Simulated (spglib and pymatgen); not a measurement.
# ZnGeP₂ in I-42d

Space group I-42d (No. 122); a = b = 5.442 Å, c = 10.730 Å, α = β = γ = 90.00°

```csv
atom,site,symmetry,x,y,z
Zn,4a,-4..,0.0000,0.0000,0.0000
Ge,4b,-4..,0.0000,0.0000,0.5000
P,8d,.2.,0.2546,0.2500,0.1250
```

In the conventional cell, repeated periodically, the P atom at (0.2546, 0.2500, 0.1250) of the first cell is replaced by Sc; no atom relaxes.

**Question.** What space group results, and how do the sites split?

**Answer.** Monoclinic, point group 2 (order 2, from 8), Pearson symbol mP16. (No energy is implied.) Sites in one of the equivalent settings:

Space group P2 (No. 3); a = b = 5.4425 Å, c = 10.7295 Å, α = β = γ = 90.00°

| atom | site | symmetry | x | y | z |
|---|---|---|---|---|---|
| Zn | 2e | 1 | 0.2500 | 0.0000 | 0.1250 |
| Ge | 2e | 1 | 0.7500 | 0.5000 | 0.1250 |
| P | 2e | 1 | 0.4954 | 0.7500 | 0.7500 |
| Sc | 1a | 2 | 0.0000 | 0.7454 | 0.0000 |
| P | 2e | 1 | 0.9954 | 0.2500 | 0.2500 |
| P | 1c | 2 | 0.5000 | 0.2546 | 0.0000 |
| Zn | 2e | 1 | 0.2500 | 0.5000 | 0.3750 |
| Ge | 2e | 1 | 0.2500 | 0.0000 | 0.6250 |
| P | 1d | 2 | 0.5000 | 0.2454 | 0.5000 |
| P | 1b | 2 | 0.0000 | 0.7546 | 0.5000 |

Structure: Materials Project mp-4524, relaxed with DFT. (spglib and pymatgen; tolerance 0.01 Å.)
